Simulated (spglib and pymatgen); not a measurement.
Ti3B4 in Immm

```cif
data_B8Ti6
_chemical_formula_sum 'Ti6 B8'
_space_group_name_H-M_alt 'Immm'
_space_group_IT_number 71
_space_group_name_Hall '-I 2 2'
_cell_length_a 3.03529
_cell_length_b 3.25982
_cell_length_c 13.72530
_cell_angle_alpha 90.000
_cell_angle_beta 90.000
_cell_angle_gamma 90.000
loop_
_atom_site_label
_atom_site_type_symbol
_atom_site_symmetry_multiplicity
_atom_site_Wyckoff_symbol
_atom_site_fract_x
_atom_site_fract_y
_atom_site_fract_z
_atom_site_occupancy
Ti1 Ti 4 j 0.50000 0.00000 0.18540 1
Ti2 Ti 2 a 0.00000 0.00000 0.00000 1
B1 B 4 j 0.00000 0.50000 0.13178 1
B2 B 4 i 0.00000 0.00000 0.43567 1
```

Task: Decompose the zone-centre vibrations into irreducible representations and say which are IR or Raman active.

Result: Point group mmm, 7 atoms in the primitive cell, 21 modes. Γ = 3Ag + 3B2g + 3B3g + 4B1u + 4B2u + 4B3u. Acoustic: B1u + B2u + B3u. IR active: 3B1u + 3B2u + 3B3u. Raman active: 3Ag + 3B2g + 3B3g. Silent: none. (Labels as in phonopy's character tables, standard setting.)

Structure: Materials Project mp-1025170, relaxed with DFT. By spglib and pymatgen, symprec 0.01 Å.
